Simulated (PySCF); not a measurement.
Gas-phase reaction: C₄H₁₀ (isobutane) → 2 CH₂ + 2 CH₃

Computed with PySCF and rigid-rotor harmonic-oscillator thermochemistry at 1 bar. Table values come from the NASA 1993 polynomials. † marks an energy on the PBE0/def2-TZVP geometry and frequencies; other levels use their own. 6-31G* has spherical d functions here. Open shells (unrestricted): CH₂ (multiplicity 3), CH₃ (multiplicity 2); the rest are closed-shell singlets. B3LYP is the form with VWN-RPA correlation. The table's entry may be an old estimate for CH₂ (not checked at source).

B3LYP/6-31G* gives ΔH°(298 K) = 1192.1 kJ.

Problem. What does ωB97X-V/def2-TZVP† give, and where does the table lie?

Solution. ωB97X-V/def2-TZVP†: 1236.9 kJ. Table: 1206.4 kJ.
